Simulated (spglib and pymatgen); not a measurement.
Simulated powder pattern, Cu Kα, λ = 1.54184 Å (kinematic, ideal powder, no thermal factors, no anomalous dispersion; the 14 strongest lines at most, above 1 %, up to 2θ = 90°):

```tsv
2θ (°)	I/Imax (%)
32.65	16
40.27	19
42.83	100
46.84	95
49.13	29
49.87	17
54.87	7.8
65.33	8.8
73.20	19
74.97	12
79.61	12
84.18	8.3
87.02	8.0
88.72	23
```

Task: Which structure gives this pattern?
A) Dy2Mn12P7, P-6 (No. 174), a = b = 9.3027 Å, c = 3.6025 Å, α = β = 90.00°, γ = 120.00°
B) Mn6Ni16P7, Fm-3m (No. 225), a = b = c = 10.9713 Å, α = β = γ = 90.00°
C) Ho2Ni12P7, P-6 (No. 174), a = b = 8.9597 Å, c = 3.6612 Å, α = β = 90.00°, γ = 120.00°
D) Sc2Mn12P7, P-6 (No. 174), a = b = 9.3264 Å, c = 3.4292 Å, α = β = 90.00°, γ = 120.00°

Result: B, Mn6Ni16P7, Fm-3m (No. 225), a = b = c = 10.9713 Å, α = β = γ = 90.00°

Other candidates: Ho2Ni12P7, DFT-relaxed, Materials Project mp-28412; Dy2Mn12P7, DFT-relaxed, Materials Project mp-1190617; Sc2Mn12P7, DFT-relaxed, Materials Project mp-1190950.

Structure: Materials Project mp-22372, relaxed with DFT. Worked out with spglib and pymatgen to 0.01 Å.
